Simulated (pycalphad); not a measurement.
CALPHAD calculation (pycalphad, COST 507 light-alloy database (1999)), 1 atm. No gas phase is included, though pure Zn would boil below 1230 K. The database dates from 1999; later assessments differ in places, in temperatures and in the compounds included. Amounts are mole fractions of atoms.

Task: Give the equilibrium state of Zn-74.87Cu (wt.%) at 1230 K.

Result: 
```
T = 1230.00 K, P = 101325 Pa, N = 1 mol of atoms
G = -75969 J/mol, H = 22648 J/mol, S = 80.18 J/(mol K)  (SER reference)
chemical potentials (J/mol): Zn -105841, Cu -66223
phase             fraction      x(Zn)      x(Cu)
FCC_A1              0.7210     0.2327     0.7673
LIQUID              0.2790     0.2803     0.7197
```

FCC_A1 is fcc.
